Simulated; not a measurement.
# Direct or indirect: BAs (F-43m)

Space group F-43m (No. 216). a = 4.777 Å, b = 4.777 Å, c = 4.777 Å, α = 90.00°, β = 90.00°, γ = 90.00°
```csv
atom,site,symmetry,x,y,z
As,4c,-43m,0.2500,0.2500,0.2500
B,4a,-43m,0.0000,0.0000,0.0000
```

Method: PBE, independent particles, without spin-orbit coupling, line width 0.1 eV (Gaussian). The band structure gives a fundamental gap of 1.18 eV. The spectrum of vertical transitions near the edge:

```csv
E (eV),"Im ε, E ∥ xyz"
0.72,0.00
0.90,0.00
1.08,0.00
1.26,0.00
1.44,0.00
1.62,0.00
1.80,0.00
1.98,0.00
2.16,0.00
2.34,0.00
2.52,0.00
2.70,0.00
2.88,0.00
3.06,0.00
3.24,0.58
3.42,3.09
3.60,4.79
3.78,6.41
3.96,8.25
4.14,10.13
4.32,12.16
4.50,15.08
```

Question: Is the gap direct or indirect, and about where do vertical transitions set in?

Answer: Indirect, by the band path, whose least direct gap is 3.28 eV. The curves fit this: they stay near zero above 1.18 eV and rise only from about 3.3 eV, though a forbidden direct transition would look alike. Lines are broadened by 0.1 eV, which spreads the edge, and phonons, which would give weak absorption from the fundamental gap up, are left out.

Run times and hardware (PBE, BAs, 2 atoms, k-mesh 9×9×9, cutoff 420 eV), all on 4 threads of Intel Xeon Platinum 8488C (Sapphire Rapids), shared host:

| run | dense mesh | wall time |
| --- | --- | --- |
| SCF and bands | – | 4.2 s |
| SCF and optical response | 8×8×8 | 2.2 s |

[Logs are printed without paths, hosts, clocks, repeated set-up lines and the standing remarks that a program may print on its own settings, such as how far it seeks lower states.]
